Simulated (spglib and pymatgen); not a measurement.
# ErNiO₃ in Pnma

Space group Pnma (No. 62); a = 5.4954 Å, b = 7.3320 Å, c = 5.1071 Å, α = β = γ = 90.00°

```
atom  site  symmetry       x       y       z
----  ----  --------  ------  ------  ------
Er      4c       .m.  0.0780  0.2500  0.9785
Ni      4b        -1  0.0000  0.0000  0.5000
O       8d         1  0.1939  0.5524  0.1929
O       4c       .m.  0.4692  0.2500  0.1056
```

**Question.** Do the factor-group analysis of the Γ-point phonons.

**Answer.** Point group mmm, 20 atoms in the primitive cell, 60 modes. Γ = 7Ag + 5B1g + 7B2g + 5B3g + 8Au + 10B1u + 8B2u + 10B3u. Acoustic: B1u + B2u + B3u. IR active: 9B1u + 7B2u + 9B3u. Raman active: 7Ag + 5B1g + 7B2g + 5B3g. Silent: 8Au. (Labels as in phonopy's character tables, standard setting.)

Structure: Materials Project mp-18983, relaxed with DFT. (spglib and pymatgen; tolerance 0.01 Å.)
